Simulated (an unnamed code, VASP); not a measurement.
# Al2O3 (Corundum): VASP beside the unnamed code

One calculation is typed for both programs; each brings its own data sets and cutoff. How far apart do they land? The cell is taken from a series of VASP runs on this material, whose earlier steps may have relaxed, scaled or displaced it; both programs get it as it stands.

Program: the unnamed code. Level of theory: plane waves, with VASP 6.6.1 beside it; single point at LDA, electric field gradients at LDA and dielectric response at LDA. Results are calculated unless marked as measured.

## Step 1: Starting point

The structure is trigonal, space group R-3c (No. 167). Conventional cell: a = 4.734 Å, b = 4.734 Å, c = 12.903 Å, α = 90.00°, β = 90.00°, γ = 120.00°. Al has 6 O at 1.85 to 1.96 Å nearest. Nearest to O lie 4 Al at 1.85 to 1.96 Å. Farther neighbours and most contacts between anions are not listed.

## Step 2: unnamed code: single point, LDA

The unnamed code runs on its default PAW (the set named soft_2) files.

A single point gives forces, pressure and levels at one fixed geometry, so differences don't come from the geometry; what else differs is listed under the comparison.

Contents of input.yaml:

```yaml
crystal:
  lattice:
    - [2.3670620061, 1.3666238864, 4.3008486417]
    - [-2.3670620061, 1.3666238864, 4.3008486417]
    - [0.0, -2.7332477729, 4.3008486417]
  atoms:
    - { symbol: Al, position: [0.8519681835, 0.8519681835, 0.8519681835] }
    - { symbol: Al, position: [0.6480318165, 0.6480318165, 0.6480318165] }
    - { symbol: Al, position: [0.1480318165, 0.1480318165, 0.1480318165] }
    - { symbol: Al, position: [0.3519681835, 0.3519681835, 0.3519681835] }
    - { symbol: O, position: [0.0557658886, 0.75, 0.4442341114] }
    - { symbol: O, position: [0.75, 0.4442341114, 0.0557658886] }
    - { symbol: O, position: [0.4442341114, 0.0557658886, 0.75] }
    - { symbol: O, position: [0.9442341114, 0.25, 0.5557658886] }
    - { symbol: O, position: [0.25, 0.5557658886, 0.9442341114] }
    - { symbol: O, position: [0.5557658886, 0.9442341114, 0.25] }
hamiltonian:
  xc: lda
  pseudopotentials: { kind: paw }
kpoints:
  mp_grid: { grid: [9, 9, 9] }
scf:
  occupations: { method: tetrahedron }
output:
  forces: true
  stress: true
  write_density: true
  write_potential: true
  elf: true
  volumetric_format: npy
```

Started as:

```
dft run input.yaml --threads 4 --pin off --max-ram 9216MiB --backend cpu --events-out ev --progress --plain --runs-dir out
```

Numbers of over 12 decimals in the logs are rounded to 6 here.

What it wrote:

```text
Warning: output.forces, output.stress, relax.cell or npt_langevin: where a Kohn–Sham band that disperses or a degenerate level is filled in part under the method tetrahedron, the forces or the stress that this run publishes need not agree with its energy (scf.occupations.method in the input reference, under Limitations); prefer a smearing scheme for the forces or the stress
Engine: dft, aarch64-unknown-linux-gnu
Pseudopotentials: kind: paw
Pseudopotential: Al, paw, valence charge 3, recommended cutoff 420 eV (normal), Al.paw
Pseudopotential: O, paw, valence charge 6, recommended cutoff 420 eV (normal), O.paw
Functional definition: SPW92
  exchange = slater_x
  correlation = pw_c
Crystal: 10 atoms, lattice volume = 83.476 Å³
Basis set: ecut = 420 eV, 1593 PW (Γ)
Bands: 34, of which v1, the nominal top of the filled ones, is band 24 counted from 1 (23 counted from 0)
Symmetry: 12 space group operations
Space group: R-3c (ITA 167), of the structure as read, at distance tolerance 4.4e-5 Å
k-points: 85 of 729
Non-local potential: Al, projectors of the file, l = 0: 2, l = 1: 2, l = 2: 1
Non-local potential: O, projectors of the file, l = 0: 2, l = 1: 2, l = 2: 1
PAW form: soft (Blöchl's): semilocal exchange-correlation on the pseudo side does not see the compensation charge
PAW frozen core: Al, regenerated for the run's functional, and the local potential with it (the file was generated under x = pbe(κ = 0.804, μ = 0.219515), c = pbe(β = 0.066725))
PAW frozen core: O, regenerated for the run's functional, and the local potential with it (the file was generated under x = pbe(κ = 0.804, μ = 0.219515), c = pbe(β = 0.066725))
PAW one-centre angular grid: Al, 110 points (default); XC on 64 Gauss nodes
PAW one-centre angular grid: O, 110 points (default); XC on 64 Gauss nodes
Initial density: superposition of atomic densities (neutral atoms: chi_scale 0, normalization atom), corrected by the library's trained network
Initial wavefunctions: pseudopotential atomic-orbital guess
Functional: x = slater, c = lda
SCF iter   1: F=—  HF=-5399.923635 eV  |F-HF|=—  |Δ(HF+E_count)|=         —  Δρ=1.73e-2  dr2=2.14e-1  ethr=1.77e-3  ⟨swp⟩=7.7  Hψ=15744  notcnv=0  defer=6
preconditioner: auto → Resta (q_TF=auto, 2.488 Å⁻¹)  ε∞=3.6  [insulator: Δε(μ)=6.254 eV  Ē_g=17.423 eV  n_scr=20 (ndim 8)  ℏωp=28.2 eV  f_vac=0.000  ε∞_Penn≈3.6]
SCF iter   2: F=—  HF=-5399.858131 eV  |F-HF|=—  |Δ(HF+E_count)|=   6.55e-2  Δρ=3.97e-3  dr2=5.32e-3  ethr=4.46e-4  ⟨swp⟩=2.6  Hψ=5705  notcnv=0  defer=316
SCF iter   3: F=—  HF=-5399.856633 eV  |F-HF|=—  |Δ(HF+E_count)|=   1.50e-3  Δρ=1.95e-3  dr2=1.61e-3  ethr=1.11e-5  ⟨swp⟩=2.3  Hψ=3555  notcnv=0  defer=316
SCF iter   4: F=—  HF=-5399.856038 eV  |F-HF|=—  |Δ(HF+E_count)|=   5.94e-4  Δρ=1.30e-4  dr2=8.66e-6  ethr=3.35e-6  ⟨swp⟩=3.0  Hψ=4653  notcnv=0  defer=316
SCF iter   5: F=—  HF=-5399.856038 eV  |F-HF|=—  |Δ(HF+E_count)|=   1.74e-7  Δρ=1.60e-5  dr2=1.34e-7  ethr=1.80e-8  ⟨swp⟩=3.5  Hψ=4609  notcnv=0  defer=316
SCF iter   6: F=-5399.856038 eV  HF=-5399.856038 eV  |F-HF|=9.70e-10  |Δ(HF+E_count)|=   2.15e-9  Δρ=2.27e-6  dr2=4.55e-9  ethr=2.08e-10  ⟨swp⟩=11.0  Hψ=17943  notcnv=0
SCF 1 converged in 6 iterations: F = -5399.856038 eV  dr2 = 4.55e-9
  greatest PAW one-centre occupation: 0.854 electrons in one spin orbital (limit 2), on the O atom at site 9 (counted from 0), in its partial waves of l = 0
SCF converged after 6 iterations
Stability not checked: this state was not tested for a lower state beside it, because cold or Methfessel-Paxton smearing, or corrected tetrahedra, fill the levels in a way that the test cannot read (fill_not_monotonic; see scf.lower_state_search)
Free energy (F): -5399.856038 eV
Harris-Foulkes:  -5399.856038 eV  (|F-HF|=9.70e-10)
Internal energy: -5399.856038 eV  (E = F + TS)
E sigma→0 (E₀):  -5399.856038 eV
Fermi energy:    7.628088 eV
--- Per-component energies (eV) ---
  E_band       = 61.056225
  E_kinetic    = 1179.971670
  E_local      = -1962.329102  (includes V_loc(G=0)·N_el)
  E_nonlocal   = 339.266856
  E_hartree    = 719.906295
  E_xc         = -605.047993
  E_vxc        = -693.220603  (∫ρ·V_xc dr)
  E_paw        = -2661.022696  (= ΣΔE_a)
  E_vpaw       = -242.460960  (= ΣTr[D̂ρ^β])
  E_aug_tail   = 0.015514  (compensation charges beyond the density's cutoff)
  E_ewald      = -2411.420979
  E_core_change = 0.804395  (= ΣΔE_core)
  E_smearing   = -0.000000  (= −TS)
  E_closure    = 0.000000  (closes the sum)
  Σ components = -5399.856038   (vs F -5399.856038, Δ=0.00e0)
--- Forces (eV/Å), atoms counted from 1 ---
  atom   1  Al    -0.00000000    -0.00000000     0.01758460
  atom   2  Al    -0.00000000     0.00000000    -0.01758460
  atom   3  Al     0.00000000     0.00000000    -0.01758460
  atom   4  Al     0.00000000    -0.00000000     0.01758460
  atom   5  O      0.00424071     0.00734513     0.00000000
  atom   6  O      0.00424071    -0.00734513    -0.00000000
  atom   7  O     -0.00848143    -0.00000000     0.00000000
  atom   8  O     -0.00424071    -0.00734513    -0.00000000
  atom   9  O     -0.00424071     0.00734513     0.00000000
  atom  10  O      0.00848143     0.00000000     0.00000000
  max |Σ_I F_I| component: 6.94e-18 eV/Å
--- Stress (GPa, compression-positive) ---
       -0.819777      -0.000000      -0.000000
       -0.000000      -0.819777      -0.000000
       -0.000000      -0.000000      -0.639917
  P = ⅓ Tr σ = -0.7598 GPa (-7.598 kbar)
--- Band table (eV; the first three rows and the last of 85) ---
  k-point 0: bands = [... 20 lower, 7.1069, 7.5869, 7.5869, 7.6281, 14.0234, 16.7175, 18.4054, 19.1718, ... 6 higher]
  k-point 1: bands = [... 20 lower, 6.9924, 7.3910, 7.5730, 7.6029, 14.3153, 16.9556, 18.1540, 18.9524, ... 6 higher]
  k-point 2: bands = [... 20 lower, 6.8516, 7.1971, 7.4982, 7.5340, 15.0342, 17.5494, 17.8035, 18.4373, ... 6 higher]
  k-point 84: bands = [... 20 lower, 7.0820, 7.0935, 7.1740, 7.2173, 16.4725, 16.6316, 18.5852, 18.6240, ... 6 higher]
```

Wall time 4.1 s (4 threads of Arm Neoverse V1, shared host); peak memory 0.47 GiB.

The column dr2 measures how far the density is from self-consistency, as an energy; F and HF (Harris–Foulkes) agree once it is small.

The run ends at a pressure of -0.76 GPa, with forces up to 0.018 eV/Å.

## Step 3: VASP: single point, LDA

The same cell, functional (in two slightly different forms), mesh and smearing now go to VASP, with its own data sets and cutoff.

Lines of VASP's logs that name or quote its potential files are left out.

Contents of INCAR:

```
SYSTEM = Al2O3
PREC = Accurate
ENCUT = 520
EDIFF = 1E-06
NELM = 100
ISMEAR = -5
SIGMA = 0.05
LREAL = .FALSE.
ALGO = Normal
GGA = CA
NBANDS = 48
LORBIT = 11
LWAVE = .FALSE.
LCHARG = .FALSE.
KPAR = 4
NEDOS = 2001
```

Contents of POSCAR:

```
Al2O3
1.0
    2.3670620061      1.3666238864      4.3008486417
   -2.3670620061      1.3666238864      4.3008486417
    0.0000000000     -2.7332477729      4.3008486417
Al O
4 6
Direct
    0.8519681835      0.8519681835      0.8519681835
    0.6480318165      0.6480318165      0.6480318165
    0.1480318165      0.1480318165      0.1480318165
    0.3519681835      0.3519681835      0.3519681835
    0.0557658886      0.7500000000      0.4442341114
    0.7500000000      0.4442341114      0.0557658886
    0.4442341114      0.0557658886      0.7500000000
    0.9442341114      0.2500000000      0.5557658886
    0.2500000000      0.5557658886      0.9442341114
    0.5557658886      0.9442341114      0.2500000000
```

Contents of KPOINTS:

```
Automatic mesh
0
Gamma
9 9 9
0 0 0
```

Potentials, in the order of the species: Al and O (LDA family, release 64).

Started as:

```
mpirun -np 4 vasp_std
```

What it wrote:

```text
[banner, memory and clock lines left out]
running    4 mpi-ranks, on    1 nodes
 distrk:  each k-point on    1 cores,    4 groups
 distr:  one band on    1 cores,    1 groups

 POSCAR found type information on POSCAR AlO
 POSCAR found :  2 types and      10 ions
 LDA part: xc-table for (Slater(with rela. corr.)+CA(PZ))
 , standard interpolation
 POSCAR, INCAR and KPOINTS ok, starting setup
 FFT: planning ... GRIDC
 FFT: planning ... GRID_SOFT
 FFT: planning ... GRID
 WAVECAR not read
 entering main loop
       N       E                     dE             d eps       ncg     rms          rms(c)
DAV:   1     0.175236125530E+03    0.17524E+03   -0.24147E+04  8176   0.956E+02
DAV:   2    -0.810794343142E+02   -0.25632E+03   -0.24740E+03  9824   0.235E+02
DAV:   3    -0.915135385912E+02   -0.10434E+02   -0.10375E+02  9984   0.433E+01
DAV:   4    -0.915739278298E+02   -0.60389E-01   -0.60382E-01  9208   0.377E+00
DAV:   5    -0.915744576412E+02   -0.52981E-03   -0.52981E-03  9720   0.340E-01    0.177E+01
DAV:   6    -0.833090407384E+02    0.82654E+01   -0.16630E+01  8880   0.207E+01    0.620E+00
DAV:   7    -0.831952221822E+02    0.11382E+00   -0.60264E-01  9384   0.345E+00    0.325E+00
DAV:   8    -0.831096079002E+02    0.85614E-01   -0.65971E-02  9248   0.152E+00    0.684E-01
DAV:   9    -0.831045239822E+02    0.50839E-02   -0.47389E-03 10408   0.359E-01    0.273E-01
DAV:  10    -0.831046330379E+02   -0.10906E-03   -0.38779E-04  8992   0.888E-02    0.619E-02
DAV:  11    -0.831046183332E+02    0.14705E-04   -0.68681E-05  9456   0.440E-02    0.224E-02
DAV:  12    -0.831046180554E+02    0.27780E-06   -0.27151E-06  9168   0.907E-03
   1 F= -.83104618E+02 E0= -.83104618E+02  d E =0.000000E+00
```

OUTCAR, selected parts (step 3):

```text
ion  position               nearest neighbor table
   1  0.852  0.852  0.852-   9 1.85   8 1.85  10 1.85   7 1.96   6 1.96   5 1.96   2 2.63   3 2.78
                             3 2.78   3 2.78   2 3.20   2 3.20   2 3.20
   2  0.648  0.648  0.648-   8 1.85   9 1.85  10 1.85   7 1.96   5 1.96   6 1.96   1 2.63   4 2.78
                             4 2.78   4 2.78   1 3.20   1 3.20   1 3.20
   3  0.148  0.148  0.148-   6 1.85   5 1.85   7 1.85  10 1.96   9 1.96   8 1.96   4 2.63   1 2.78
                             1 2.78   1 2.78   4 3.20   4 3.20   4 3.20
   4  0.352  0.352  0.352-   5 1.85   6 1.85   7 1.85  10 1.96   8 1.96   9 1.96   3 2.63   2 2.78
                             2 2.78   2 2.78   3 3.20   3 3.20   3 3.20
   5  0.056  0.750  0.444-   4 1.85   3 1.85   2 1.96   1 1.96
   6  0.750  0.444  0.056-   3 1.85   4 1.85   1 1.96   2 1.96
   7  0.444  0.056  0.750-   3 1.85   4 1.85   1 1.96   2 1.96
   8  0.944  0.250  0.556-   2 1.85   1 1.85   4 1.96   3 1.96
   9  0.250  0.556  0.944-   1 1.85   2 1.85   3 1.96   4 1.96
  10  0.556  0.944  0.250-   1 1.85   2 1.85   3 1.96   4 1.96

  LATTYP: Found a trigonal (rhomboedric) cell.
 ALAT       =     5.0958750403
 COS(alpha) =     0.5684692727

 Subroutine GETGRP returns: Found 12 space group operations
 (whereof  6 operations were pure point group operations)

The static configuration has the point symmetry S_6 .
 The point group associated with its full space group is D_3d.

 Found     85 irreducible k-points:

   k-points           NKPTS =     85   k-points in BZ     NKDIM =     85   number of bands    NBANDS=     48

   dimension x,y,z NGX =    40 NGY =   40 NGZ =   40
   dimension x,y,z NGXF=    80 NGYF=   80 NGZF=   80

   ENCUT  =  520.0 eV  38.22 Ry    6.18 a.u.   9.47  9.47  9.47*2*pi/ulx,y,z

   NELECT =      48.0000    total number of electrons

 k-points in reciprocal lattice and weights: Automatic mesh
   0.00000000  0.00000000  0.00000000       0.001
   0.11111111  0.00000000  0.00000000       0.008
   0.22222222 -0.00000000  0.00000000       0.008
   0.33333333  0.00000000  0.00000000       0.008
   0.44444444 -0.00000000  0.00000000       0.008
   0.11111111  0.11111111  0.00000000       0.008
   0.22222222  0.11111111  0.00000000       0.016
   0.33333333  0.11111111  0.00000000       0.016
   0.44444444  0.11111111 -0.00000000       0.016
[...]
0.44444444  0.44444444  0.44444444       0.003
  -0.44444444  0.44444444  0.44444444       0.008

 average (electrostatic) potential at core
       1 -69.4268       2 -69.4268       3 -69.4268       4 -69.4268       5 -68.0260
       6 -68.0260       7 -68.0260       8 -68.0260       9 -68.0260      10 -68.0260

 E-fermi :   6.0382

 k-point     1 :       0.0000    0.0000    0.0000
  band No.  band energies     occupation
    ...
     20       5.5121      2.00000
     21       5.5121      2.00000
     22       5.9912      2.00000
     23       5.9912      2.00000
     24       6.0323      2.00000
     25      12.4363      0.00000
     26      15.0985      0.00000
     27      16.7909      0.00000
     28      17.5560      0.00000
     29      17.5560      0.00000
    ...

 k-point     2 :       0.1111    0.0000    0.0000
  band No.  band energies     occupation
    ...
     20       5.3840      2.00000
     21       5.3970      2.00000
     22       5.7966      2.00000
     23       5.9779      2.00000
     24       6.0079      2.00000
     25      12.7283      0.00000
     26      15.3382      0.00000
     27      16.5387      0.00000
     28      17.3511      0.00000
     29      17.4362      0.00000
    ...

 k-point     3 :       0.2222   -0.0000    0.0000
  band No.  band energies     occupation
    ...
     20       4.7641      2.00000
     21       5.2556      2.00000
     22       5.6033      2.00000
     23       5.9034      2.00000
     24       5.9399      2.00000
     25      13.4471      0.00000
     26      15.9365      0.00000
     27      16.1882      0.00000
     28      16.8327      0.00000
     29      17.1292      0.00000
    ...

  Total        0.0445185      0.0445185      0.0241347      0.0000000     -0.0000000     -0.0000000
  in kB        0.8544508      0.8544508      0.4632209      0.0000000     -0.0000000     -0.0000000
  external PRESSURE =       0.7240409 kB  Pullay stress =       0.0000000 kB

  energy-cutoff  :      520.00
  volume of cell :       83.48
      direct lattice vectors                 reciprocal lattice vectors
     2.367062006  1.366623886  4.300848642     0.211232320  0.121955037  0.077504084
    -2.367062006  1.366623886  4.300848642    -0.211232320  0.121955037  0.077504084
     0.000000000 -2.733247773  4.300848642     0.000000000 -0.243910074  0.077504084

 POSITION                                       TOTAL-FORCE (eV/Angst)
 -----------------------------------------------------------------------------------
      0.00000     -0.00000     10.99256         0.000000     -0.000000      0.006481
      0.00000     -0.00000      8.36126         0.000000      0.000000     -0.006481
      0.00000     -0.00000      1.90999         0.000000      0.000000     -0.006481
      0.00000     -0.00000      4.54129         0.000000     -0.000000      0.006481
     -1.64330     -0.11302      5.37606         0.000206      0.000356      0.000000
      0.72377      1.47965      5.37606         0.000206     -0.000356      0.000000
      0.91953     -1.36662      5.37606        -0.000411     -0.000000      0.000000
      1.64330      0.11302      7.52649        -0.000206     -0.000356      0.000000
     -0.72377     -1.47965      7.52649        -0.000206      0.000356      0.000000
     -0.91953      1.36662      7.52649         0.000411     -0.000000      0.000000
 -----------------------------------------------------------------------------------
    total drift:                               -0.000000      0.000000      0.000000

  FREE ENERGIE OF THE ION-ELECTRON SYSTEM (eV)
  ---------------------------------------------------
  free  energy   TOTEN  =       -83.1046180554 eV

  energy  without entropy=      -83.1046180554  energy(sigma->0) =      -83.10461806

 total charge
# of ion       s       p       d       tot
------------------------------------------
    1        0.321   0.425   0.000   0.746
    2        0.321   0.425   0.000   0.746
    3        0.321   0.425   0.000   0.746
    4        0.321   0.425   0.000   0.746
    5        1.537   3.637   0.000   5.173
    6        1.537   3.637   0.000   5.173
    7        1.537   3.637   0.000   5.173
    8        1.537   3.637   0.000   5.173
    9        1.537   3.637   0.000   5.173
   10        1.537   3.637   0.000   5.173
--------------------------------------------------
tot         10.504  23.519   0.000  34.023

[... 3 further parts left out ...]
```

The run ends at a pressure of 0.07 GPa, with forces up to 0.0065 eV/Å.

## Step 4: Side by side

Known differences besides the potentials themselves: the two LDA forms differ slightly; the cutoff is 420 eV in the unnamed code and 520 eV in VASP; VASP's log shows a relativistic correction to its local exchange, the unnamed code's none. Total energies have different zeros and are not compared.

The two programs side by side:

```tsv
quantity	unnamed code	VASP	difference
pressure (GPa)	-0.76	0.07	-0.83
pressure without the unnamed code's Pulay correction (GPa)	-1.96	0.07	-2.04
gap on the k mesh (eV)	6.395	6.404	-0.009
```

At this near-relaxed geometry the largest component of a force difference is 11 meV/Å. A gap on the mesh is an upper bound, since the band edges may lie between its points. The unnamed code's pressure holds a Pulay correction of 1.20 GPa; VASP's holds none.

## Step 5: unnamed code: electric field gradients, LDA

Field gradients test the density near the nuclei, where the PAW reconstruction matters most.

The cell is taken from a series of VASP runs on this material, whose earlier steps may have relaxed, scaled or displaced it; both programs get it as it stands.

Edit input.yaml of step 2 so:

```diff
@@ -20,5 +20,6 @@
 kpoints:
-  mp_grid: { grid: [9, 9, 9] }
+  mp_grid: { grid: [6, 6, 6] }
 scf:
-  occupations: { method: tetrahedron }
+  occupations: { method: gaussian, width: 0.05 }
+  n_extra_bands: 6
 output:
@@ -26,5 +27,3 @@
   stress: true
-  write_density: true
-  write_potential: true
-  elf: true
-  volumetric_format: npy
+  eigenvalues: true
+  efg: {}
```

Started as:

```
dft run input.yaml --threads 4 --pin off --max-ram 9216MiB --backend cpu --events-out ev --progress --plain --runs-dir out
```

What it wrote:

```text
[...]
Crystal: 10 atoms, lattice volume = 83.476 Å³
Basis set: ecut = 420 eV, 1593 PW (Γ)
Bands: 30, of which v1, the nominal top of the filled ones, is band 24 counted from 1 (23 counted from 0)
Symmetry: 12 space group operations
[...]
k-points: 32 of 216
[...]
k-point 0: bands = [... 20 lower, 7.1069, 7.5869, 7.5869, 7.6281, 14.0234, 16.7175, 18.4054, 19.1718, ... 2 higher]
  k-point 1: bands = [... 20 lower, 6.9104, 7.2723, 7.5442, 7.5744, 14.6390, 17.2246, 17.9796, 18.7160, ... 2 higher]
  k-point 2: bands = [... 20 lower, 6.7476, 7.0613, 7.3889, 7.4334, 15.9191, 17.4529, 17.7094, 18.1988, ... 2 higher]
  k-point 31: bands = [... 20 lower, 7.2356, 7.2356, 7.2356, 7.2356, 16.3650, 16.3650, 18.6402, 18.6402, ... 2 higher]
[key lines of the parts left out:]
SCF converged after 6 iterations
Free energy (F): -5399.856053 eV
Fermi energy:    10.825723 eV
P = ⅓ Tr σ = -0.7615 GPa (-7.615 kbar)
```

The job ended after 1.6 s (4 threads; peak memory 0.39 GiB; 5.5 s of CPU time).

The run ends at a pressure of -0.76 GPa, with forces up to 0.018 eV/Å.

(Part 1 of 2 ends here.)

[Lines on the potential files, build, host, timing and source positions are cut from VASP's logs without a mark.]

[Logs are printed without paths, hosts, clocks, repeated set-up lines and the standing remarks that a program may print on its own settings, such as how far it seeks lower states.]

[Hosts, paths, dates, database ids (printed as entryN), source tags and the programs' standing remarks are cut or masked in the printed files.]
